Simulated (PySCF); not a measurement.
Gas-phase reaction: GaCl2 + NH = GaHCl2 + N

Energies from PySCF (xtb for GFN2), thermal terms from the rigid-rotor harmonic-oscillator model, ideal gas at 1 bar. † marks an energy on the PBE0/def2-TZVP geometry and frequencies; other levels use their own. MP2 freezes the core. Open shells (unrestricted): GaCl2 (multiplicity 2), NH (multiplicity 3), N (multiplicity 4); the rest are closed-shell singlets. GFN2 has no spin-polarisation term. Ga: all electrons, no relativistic terms. GaCl2, GaHCl2: computed as isolated molecules; such fragments, hydroxides, amides, oligomers or adducts are transient or little studied in the gas. MP2 isn't extrapolated to the basis-set limit; its ΔH°(298 K) is -33.1 kJ in def2-SVP and -17.3 kJ in def2-TZVPP. The harmonic model lacks anharmonicity and excited electronic states, which grow with temperature; levels with a mode under 35 cm⁻¹ are left out. Soft modes under 120 cm⁻¹ make the harmonic entropy rough for GaCl2.

```json
[
 {"level": "BLYP/def2-TZVP†", "ΔE electronic, kJ": "55", "ΔH°(298 K), kJ": "53", "ΔS°(298 K), J/K": "-30", "ΔG°(1000 K), kJ": "80"},
 {"level": "GFN2-xTB", "ΔE electronic, kJ": "176", "ΔH°(298 K), kJ": "171", "ΔS°(298 K), J/K": "-32", "ΔG°(1000 K), kJ": "200"},
 {"level": "MP2/def2-SVP†", "ΔE electronic, kJ": "-31", "ΔH°(298 K), kJ": "-33", "ΔS°(298 K), J/K": "-30", "ΔG°(1000 K), kJ": "-6"},
 {"level": "PBE0/def2-QZVP†", "ΔE electronic, kJ": "30", "ΔH°(298 K), kJ": "28", "ΔS°(298 K), J/K": "-30", "ΔG°(1000 K), kJ": "56"},
 {"level": "r2SCAN/def2-TZVP†", "ΔE electronic, kJ": "20", "ΔH°(298 K), kJ": "18", "ΔS°(298 K), J/K": "-30", "ΔG°(1000 K), kJ": "46"},
 {"level": "LDA/def2-TZVP†", "ΔE electronic, kJ": "35", "ΔH°(298 K), kJ": "33", "ΔS°(298 K), J/K": "-30", "ΔG°(1000 K), kJ": "61"},
 {"level": "ωB97X-V/def2-TZVP†", "ΔE electronic, kJ": "6", "ΔH°(298 K), kJ": "3", "ΔS°(298 K), J/K": "-30", "ΔG°(1000 K), kJ": "31"}
]
```
ΔH° is lowest at MP2/def2-SVP† and highest at GFN2-xTB. No reference value is set beside these.
